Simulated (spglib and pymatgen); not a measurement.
LiB6C structure problem

```cif
data_C4B24Li4
_chemical_formula_sum 'Li4 B24 C4'
_space_group_name_H-M_alt 'Amm2'
_space_group_IT_number 38
_space_group_name_Hall 'A 2 -2'
_cell_length_a 4.69220
_cell_length_b 8.97781
_cell_length_c 5.63795
_cell_angle_alpha 90.000
_cell_angle_beta 90.000
_cell_angle_gamma 90.000
loop_
_atom_site_label
_atom_site_type_symbol
_atom_site_symmetry_multiplicity
_atom_site_Wyckoff_symbol
_atom_site_fract_x
_atom_site_fract_y
_atom_site_fract_z
_atom_site_occupancy
Li1 Li 4 e 0.50000 0.20646 0.31986 1
B1 B 4 c 0.18297 0.00000 0.25784 1
B2 B 8 f 0.30639 0.40206 0.49993 1
B3 B 4 c 0.18344 0.00000 0.74346 1
B4 B 4 d 0.00000 0.16949 0.16319 1
B5 B 4 d 0.00000 0.33086 0.33862 1
C1 C 4 c 0.35378 0.00000 0.50188 1
```

Question: List the strongest reflections for Cu Kα1 radiation (λ = 1.54056 Å).

Answer: Simulated powder pattern, Cu Kα1, λ = 1.54056 Å (kinematic, ideal powder, no thermal factors, no anomalous dispersion; the 30 strongest lines at most, above 1 %, up to 2θ = 90°):

```json
[
 {"2θ (°)": "18.57", "d (Å)": "4.775", "I/Imax (%)": "22", "hkl": "(011)"},
 {"2θ (°)": "18.90", "d (Å)": "4.692", "I/Imax (%)": "13", "hkl": "(100)"},
 {"2θ (°)": "19.76", "d (Å)": "4.489", "I/Imax (%)": "100", "hkl": "(020)"},
 {"2θ (°)": "26.61", "d (Å)": "3.347", "I/Imax (%)": "16", "hkl": "(111)"},
 {"2θ (°)": "27.48", "d (Å)": "3.244", "I/Imax (%)": "7.2", "hkl": "(120)"},
 {"2θ (°)": "33.88", "d (Å)": "2.643", "I/Imax (%)": "46", "hkl": "(031)"},
 {"2θ (°)": "37.18", "d (Å)": "2.416", "I/Imax (%)": "33", "hkl": "(102)"},
 {"2θ (°)": "37.65", "d (Å)": "2.387", "I/Imax (%)": "3.5", "hkl": "(022)"},
 {"2θ (°)": "42.45", "d (Å)": "2.128", "I/Imax (%)": "16", "hkl": "(122)"},
 {"2θ (°)": "43.49", "d (Å)": "2.079", "I/Imax (%)": "34", "hkl": "(220)"},
 {"2θ (°)": "50.57", "d (Å)": "1.803", "I/Imax (%)": "5.2", "hkl": "(202)"},
 {"2θ (°)": "52.04", "d (Å)": "1.756", "I/Imax (%)": "5.2", "hkl": "(042)"},
 {"2θ (°)": "53.52", "d (Å)": "1.711", "I/Imax (%)": "11", "hkl": "(051)"},
 {"2θ (°)": "54.82", "d (Å)": "1.673", "I/Imax (%)": "4.2", "hkl": "(222)"},
 {"2θ (°)": "57.27", "d (Å)": "1.607", "I/Imax (%)": "9.8", "hkl": "(151)"},
 {"2θ (°)": "61.47", "d (Å)": "1.507", "I/Imax (%)": "17", "hkl": "(133)"},
 {"2θ (°)": "61.97", "d (Å)": "1.496", "I/Imax (%)": "4.1", "hkl": "(060)"},
 {"2θ (°)": "64.30", "d (Å)": "1.448", "I/Imax (%)": "4.0", "hkl": "(213)"},
 {"2θ (°)": "65.41", "d (Å)": "1.426", "I/Imax (%)": "3.7", "hkl": "(160)"},
 {"2θ (°)": "66.25", "d (Å)": "1.409", "I/Imax (%)": "4.0", "hkl": "(004)"},
 {"2θ (°)": "66.45", "d (Å)": "1.406", "I/Imax (%)": "5.8", "hkl": "(242)"},
 {"2θ (°)": "67.73", "d (Å)": "1.382", "I/Imax (%)": "5.0", "hkl": "(251)"},
 {"2θ (°)": "68.56", "d (Å)": "1.368", "I/Imax (%)": "9.0", "hkl": "(302)"},
 {"2θ (°)": "69.81", "d (Å)": "1.346", "I/Imax (%)": "7.0", "hkl": "(331)"},
 {"2θ (°)": "69.89", "d (Å)": "1.345", "I/Imax (%)": "9.3", "hkl": "(024)"},
 {"2θ (°)": "71.30", "d (Å)": "1.322", "I/Imax (%)": "5.0", "hkl": "(062)"},
 {"2θ (°)": "72.14", "d (Å)": "1.308", "I/Imax (%)": "11", "hkl": "(322)"},
 {"2θ (°)": "72.79", "d (Å)": "1.298", "I/Imax (%)": "4.3", "hkl": "(053)"},
 {"2θ (°)": "73.78", "d (Å)": "1.283", "I/Imax (%)": "4.4", "hkl": "(340)"},
 {"2θ (°)": "79.22", "d (Å)": "1.208", "I/Imax (%)": "6.4", "hkl": "(204)"}
]
```

The structure is the DFT-relaxed one (GGA, GGA+U or r2SCAN) of Materials Project entry mp-569450. Analysis: spglib and pymatgen, 0.01 Å.
